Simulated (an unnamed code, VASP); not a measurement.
## Cross-check of MoWSeS3 (2H-WSSe under 2H-MoS2, AC) between VASP and the unnamed code

Wanted: the spread between two codes on one cell, functional and k mesh. Of the first pair: The structure shown is the start of the unnamed-code relaxation below; VASP solves that cell, so the two are compared at the walk's first step.

Method: plane waves, with VASP 6.6.1 beside it; PBE with D3(BJ), in the unnamed code.

## 1. The starting structure

The cell holds 6 atoms: 1 Se, 1 W, 3 S and 1 Mo. Cell: a = 3.215 Å, b = 3.215 Å, c = 50.767 Å, α = 90.0°, β = 90.0°, γ = 120.0°. Vacuum lies along c.

## 2. The unnamed code: relaxation, PBE with D3(BJ)

The unnamed code runs on its default PAW (the set named soft_2) files.

The two programs are compared at the cell with which this relaxation starts, whose forces are those of its first step.

Input file input.yaml:

```yaml
crystal:
  lattice:
    - [3.215, 0.0, 0.0]
    - [-1.6075, 2.7842716732, 0.0]
    - [0.0, 0.0, 50.7674105441]
  atoms:
    - { symbol: Se, position: [0.3333333333, 0.6666666667, 0.4028174725] }
    - { symbol: W, position: [0.0, 0.0, 0.4404542145] }
    - { symbol: S, position: [0.3333333333, 0.6666666667, 0.4738239069] }
    - { symbol: S, position: [0.0, 0.0, 0.5329169347] }
    - { symbol: Mo, position: [0.6666666667, 0.3333333333, 0.5650497311] }
    - { symbol: S, position: [0.0, 0.0, 0.5971825275] }
  periodic: [true, true, false]
kpoints:
  mp_grid: { grid: [12, 12, 1] }
hamiltonian:
  xc: pbe
  dispersion: d3bj
scf:
  occupations: { method: fermi_dirac, width: 0.05 }
  convergence: { dr2_threshold: 1.0e-09 }
relax:
  f_tol: 0.004
  max_steps: 90
  cell: {}
output:
  write_potential: true
  write_density: true
  volumetric_format: npy
```

On the command line:

```
$ dft run input.yaml --threads 2 --pin off --max-ram 3072MiB --backend cpu --events-out ev --progress --plain --runs-dir out
```

Numbers of over 12 decimals in the logs are rounded to 6 here.

The program printed:

```text
Warning: relax.cell: scf.convergence.dr2_threshold = 1e-9 eV is looser than the 1.52008795599e-10 eV advised for a relaxation that steers and ends on the stress (1e-10 eV for each atom of the cell: 6, times the square of relax.cell.stress_2d_tol = 0.05 N/m over 19.9 Å (the atoms' height at the walk's start and 5 Å past either face), 2.517e-2 GPa, over a crystal's default 0.05). What an SCF threshold leaves in a stress goes as its square root, and in the free energy as the threshold itself, and one threshold admits the most on a small cell: [figures from the program's tests cut] Set scf.convergence.dr2_threshold to 1.52008795599e-10 eV or tighter. [rest of the remark cut]
Engine: dft, aarch64-unknown-linux-gnu
Pseudopotentials: kind: paw
Pseudopotential: Se, paw, valence charge 16, recommended cutoff 420 eV (normal), Se.paw
Pseudopotential: W, paw, valence charge 14, recommended cutoff 420 eV (normal), W.paw
Pseudopotential: S, paw, valence charge 6, recommended cutoff 420 eV (normal), S.paw
Pseudopotential: Mo, paw, valence charge 14, recommended cutoff 420 eV (normal), Mo.paw
Functional definition: PBE
  parameter kappa = 0.804
  parameter beta = 0.066725
  exchange = pbe_x(kappa = kappa, mu = beta*pi^2/3)
  correlation = pbe_c(beta = beta)
Crystal: 6 atoms, lattice volume = 454.441 Å³
Basis set: ecut = 420 eV, 9001 PW (Γ), exchange–correlation on 48×48×720 points (8 copies of the dense FFT grid, shifted against one another)
Bands: 38, of which v1, the nominal top of the filled ones, is band 31 counted from 1 (30 counted from 0)
Symmetry: 6 space group operations
Space group: P3m1 (ITA 156), of the structure as read, at distance tolerance 7.7e-5 Å
k-points: 19 of 144 (time reversal used)
Non-local potential: Se, projectors of the file, l = 0: 2, l = 1: 2, l = 2: 3, l = 3: 1
Non-local potential: W, projectors of the file, l = 0: 3, l = 1: 2, l = 2: 2, l = 3: 1
Non-local potential: S, projectors of the file, l = 0: 2, l = 1: 2, l = 2: 2
Non-local potential: Mo, projectors of the file, l = 0: 3, l = 1: 2, l = 2: 2, l = 3: 1
PAW form: soft (Blöchl's): semilocal exchange-correlation on the pseudo side does not see the compensation charge
PAW one-centre angular grid: Se, 590 points (default); XC on 64 Gauss nodes
PAW one-centre angular grid: W, 590 points (default); XC on 64 Gauss nodes
PAW one-centre angular grid: S, 110 points (default); XC on 64 Gauss nodes
PAW one-centre angular grid: Mo, 590 points (default); XC on 64 Gauss nodes
Initial density: superposition of atomic densities (neutral atoms: chi_scale 0, normalization atom), corrected by the library's trained network
Initial wavefunctions: pseudopotential atomic-orbital guess
Functional: x = pbe(κ = 0.804, μ = 0.219515), c = pbe(β = 0.066725)
SCF iter   1: F=—  HF=-23522.420751 eV  |F-HF|=—  |Δ(HF+E_count)|=         —  Δρ=3.64e-3  dr2=5.68e-1  ethr=1.77e-3  ⟨swp⟩=14.3  Hψ=4817  notcnv=0
preconditioner: auto → Resta (q_TF=auto, 1.958 Å⁻¹)  ε∞=2.9  [insulator: Δε(μ)=0.822 eV  Ē_g=7.622 eV  σ=0.050 eV  W_gap=1.00  n_scr=30 (ndim 8)  ℏωp=10.5 eV  f_vac=0.731  D(μ)=0.00/eV (n_scr^D=0)  ε∞_Penn≈2.9  vacuum switching on, ρ_ref=4.2e-3 e/Å³]
SCF iter   2: F=—  HF=-23522.506962 eV  |F-HF|=—  |Δ(HF+E_count)|=   8.62e-2  Δρ=5.53e-3  dr2=1.65e0  ethr=9.16e-4  ⟨swp⟩=4.0  Hψ=1312  notcnv=0  defer=27  recentre
SCF iter   3: F=—  HF=-23522.389805 eV  |F-HF|=—  |Δ(HF+E_count)|=   1.17e-1  Δρ=1.65e-3  dr2=1.46e-2  ethr=9.16e-4  ⟨swp⟩=3.8  Hψ=1559  notcnv=0  defer=21
SCF iter   4: F=—  HF=-23522.396781 eV  |F-HF|=—  |Δ(HF+E_count)|=   6.98e-3  Δρ=8.86e-4  dr2=1.84e-2  ethr=2.36e-5  ⟨swp⟩=3.7  Hψ=1704  notcnv=0  defer=20
SCF iter   5: F=—  HF=-23522.395728 eV  |F-HF|=—  |Δ(HF+E_count)|=   1.05e-3  Δρ=2.39e-4  dr2=9.24e-4  ethr=2.36e-5  ⟨swp⟩=2.4  Hψ=855  notcnv=0  defer=20
SCF iter   6: F=—  HF=-23522.395666 eV  |F-HF|=—  |Δ(HF+E_count)|=   6.20e-5  Δρ=1.20e-4  dr2=2.35e-4  ethr=1.49e-6  ⟨swp⟩=3.1  Hψ=1414  notcnv=0  defer=20
SCF iter   7: F=—  HF=-23522.395652 eV  |F-HF|=—  |Δ(HF+E_count)|=   1.40e-5  Δρ=7.81e-5  dr2=9.21e-5  ethr=3.80e-7  ⟨swp⟩=2.9  Hψ=1434  notcnv=0  defer=20
SCF iter   8: F=—  HF=-23522.395661 eV  |F-HF|=—  |Δ(HF+E_count)|=   8.94e-6  Δρ=3.38e-5  dr2=1.70e-5  ethr=1.48e-7  ⟨swp⟩=2.3  Hψ=986  notcnv=0  defer=20
SCF iter   9: F=—  HF=-23522.395659 eV  |F-HF|=—  |Δ(HF+E_count)|=   1.93e-6  Δρ=1.88e-5  dr2=4.54e-6  ethr=2.74e-8  ⟨swp⟩=3.2  Hψ=1172  notcnv=0  defer=20
[...]
SCF iter   7: F=—  HF=-23523.009238 eV  |F-HF|=—  |Δ(HF+E_count)|=  2.91e-11  Δρ=1.21e-6  dr2=2.53e-8  ethr=9.18e-11  ⟨swp⟩=3.5  Hψ=1375  notcnv=0
SCF iter   8: F=—  HF=-23523.009238 eV  |F-HF|=—  |Δ(HF+E_count)|=   1.31e-9  Δρ=3.30e-7  dr2=1.19e-9  ethr=4.07e-11  ⟨swp⟩=2.7  Hψ=1002  notcnv=0
SCF iter   9: F=-23523.009238 eV  HF=-23523.009238 eV  |F-HF|=5.82e-11  |Δ(HF+E_count)|=  5.53e-10  Δρ=1.67e-7  dr2=3.76e-10  ethr=1.61e-12  ⟨swp⟩=13.3  Hψ=6022  notcnv=0
SCF 5 converged in 9 iterations: F = -23523.009238 eV  dr2 = 3.76e-10
relax step   5: F+E_penalty+E_count = -23523.00923784 eV  Δ(F+E_penalty+E_count) = -3.143e-5 eV  max|allowed force component| = 1.330e-3 eV/Å  Δτ_max = 0.0028 Å  P = -0.006 N/m  Ω = 446.716 Å³  energy of the carried Pulay correction = +2.445e-4 eV  fix = [c, alpha, beta]  reactions: c -0.000 N/m  (9 SCF iters, accepted)
Initial wavefunctions: pseudopotential atomic-orbital guess (no wavefunctions were taken with the density)
iter 1 solved again at ethr=9.03e-8 eV; its pass at ethr=3.10e-3 eV (dr2=5.60e-5 eV) is discarded
SCF iter   1: F=—  HF=-23523.009047 eV  |F-HF|=—  |Δ(HF+E_count)|=         —  Δρ=1.32e-5  dr2=1.15e-7  ethr=9.03e-8  ⟨swp⟩=6.8  Hψ=8976  notcnv=0
SCF iter   2: F=—  HF=-23523.008957 eV  |F-HF|=—  |Δ(HF+E_count)|=   8.99e-5  Δρ=6.65e-6  dr2=3.15e-8  ethr=1.86e-10  ⟨swp⟩=4.6  Hψ=2175  notcnv=0
SCF iter   3: F=—  HF=-23523.008957 eV  |F-HF|=—  |Δ(HF+E_count)|=   2.36e-8  Δρ=1.95e-6  dr2=4.14e-8  ethr=5.08e-11  ⟨swp⟩=3.0  Hψ=1538  notcnv=0
SCF iter   4: F=—  HF=-23523.008957 eV  |F-HF|=—  |Δ(HF+E_count)|=   3.89e-9  Δρ=6.47e-7  dr2=1.68e-9  ethr=5.08e-11  ⟨swp⟩=3.1  Hψ=1190  notcnv=0
SCF iter   5: F=-23523.008957 eV  HF=-23523.008957 eV  |F-HF|=4.11e-10  |Δ(HF+E_count)|=  3.17e-10  Δρ=2.44e-7  dr2=5.21e-10  ethr=1.61e-12  ⟨swp⟩=16.8  Hψ=6581  notcnv=0
SCF 6 converged in 5 iterations: F = -23523.008957 eV  dr2 = 5.21e-10
relax step   6: F+E_penalty+E_count = -23523.00895746 eV  Δ(F+E_penalty+E_count) = +2.804e-4 eV  max|allowed force component| = 1.337e-3 eV/Å  Δτ_max = 0.0000 Å  P = -0.003 N/m  Ω = 446.716 Å³  fix = [c, alpha, beta]  reactions: c -0.000 N/m  stress off target by 3.08e-3 N/m on what of the cell is left free  SCF on the basis re-selected at this cell (its energy is not comparable with the rows above)  (5 SCF iters)
basis re-selected at this cell: Δ(F+E_penalty+E_count) = +2.804e-4 eV, ΔP = +0.003 N/m vs the last step (what re-selecting the basis moved, of the pressure what is left beyond the Pulay correction that the steps carried, after the strain that the cell walked since its last selection, with what the two solves' SCF thresholds leave and, on support functions, any second-order correction that the steps lacked; it is no m [...]
WARN: The output density's exchange-correlation potential varies sharply where the density is thin. Do not read a vacuum level from v_tot or v_xc, or from such a field of the output density. On a cell that repeats whose density bears no net charge and no dipole along the vacuum's axis use v_es (v_loc + v_h of the components); under efield.dipole_correction with no amplitude use v_es + v_field, which holds any externa [...]
SCF converged after 5 iterations
Free energy (F): -23523.008957 eV
Harris-Foulkes:  -23523.008957 eV  (|F-HF|=4.11e-10)
Internal energy: -23523.008956 eV  (E = F + TS)
E sigma→0 (E₀):  -23523.008957 eV
Entropy (-TS):   -0.000002 eV (-0.000 meV/atom)
Fermi energy:    -4.411146 eV
--- Per-component energies (eV) ---
  E_band       = -1709.174197
  E_kinetic    = 1334.817353
  E_local      = -351638.735609  (includes V_loc(G=0)·N_el)
  E_nonlocal   = -367.192598
  E_hartree    = 174929.021414
  E_xc         = -848.209005
  E_vxc        = -831.380358  (∫ρ·V_xc dr)
  E_paw        = -15475.805581  (= ΣΔE_a)
  E_vpaw       = -64.719562  (= ΣTr[D̂ρ^β])
  E_aug_tail   = -0.000615  (compensation charges beyond the density's cutoff)
  E_ewald      = 168545.381442
  E_disp       = -2.285757  (pairwise vdW)
  E_smearing   = -0.000002  (= −TS)
  E_closure    = -0.000000  (closes the sum)
  Σ components = -23523.008957   (vs F -23523.008957, Δ=0.00e0)
--- Forces (eV/Å), atoms counted from 1 ---
  atom   1  Se     0.00000000    -0.00000000     0.00092486
  atom   2  W      0.00000000     0.00000000     0.00010334
  atom   3  S     -0.00000000    -0.00000000    -0.00037770
  atom   4  S     -0.00000000    -0.00000000    -0.00044368
  atom   5  Mo     0.00000000    -0.00000000    -0.00133684
  atom   6  S      0.00000000    -0.00000000     0.00113040
  max |Σ_I F_I| component: 3.81e-7 eV/Å
--- 2D stress c σ (N/m, compression-positive) ---
       -0.003083      -0.000000      -0.000000
       -0.000000      -0.003083      -0.000000
       -0.000000      -0.000000      -0.000000
  P = ½ c Tr σ = -0.0031 N/m
--- Band table (eV; the first three rows and the last of 19) ---
  k-point 0: bands = [... 27 lower, -6.5490, -6.5490, -5.8057, -4.8828, -2.7892, -2.7892, -2.5240, -2.5240, ... 3 higher]
  k-point 1: bands = [... 27 lower, -6.7074, -6.5959, -5.8119, -5.0597, -2.8945, -2.7465, -2.6588, -2.5999, ... 3 higher]
  k-point 2: bands = [... 27 lower, -6.9115, -6.5584, -5.9479, -5.5810, -3.3024, -3.0771, -2.9189, -2.8790, ... 3 higher]
  k-point 18: bands = [... 27 lower, -7.9147, -7.6136, -5.5366, -5.4285, -3.8930, -3.4668, -2.4783, -2.4745, ... 3 higher]
  the weakly bound empty levels are not read free of the cell's end (no_gap_told)
--- Relaxed structure (5 steps of the walk, 5 accepted, 1 SCFs on fresh bases) ---
  F+E_penalty+E_count = -23523.00895746 eV   max|allowed force component| = 1.337e-3 eV/Å   (the final SCF, on the basis selected at the relaxed cell)
  cell:  # Å, volume = 446.7158 Å³
    - [3.187556, 0, 0]
    - [-1.593778, 2.760505, 0]
    - [0, 0, 50.7674105441]
  atoms:
    - { symbol: Se, position: [0.333333, 0.666667, 0.409572] }
    - { symbol: W, position: [-8.59247126406116e-18, -2.7755575615628914e-17, 0.443657] }
    - { symbol: S, position: [0.333333, 0.666667, 0.474226] }
    - { symbol: S, position: [-1.4580965000020486e-17, -2.7755575615628914e-17, 0.530996] }
    - { symbol: Mo, position: [0.666667, 0.333333, 0.561570] }
    - { symbol: S, position: [-1.813097234644711e-17, -2.775557561562892e-17, 0.592224] }
```

The job ended after 3.8 min (2 threads of Arm Neoverse N1, shared host; peak memory 0.8 GiB).

Reading the cycles: dr2 is the Hartree energy of the density residual (eV), the measure of convergence; HF is the Harris–Foulkes estimate of the energy, which meets the free energy F at convergence.

[end of part 1 of 2]

[Lines on the potential files, build, host, timing and source positions are cut from VASP's logs without a mark.]

[Logs are printed without paths, hosts, clocks, repeated set-up lines and the standing remarks that a program may print on its own settings, such as how far it seeks lower states.]

[Hosts, paths, dates, database ids (printed as entryN), source tags and the programs' standing remarks are cut or masked in the printed files.]

[VASP runs that did not converge can be left out without a line of their own.]
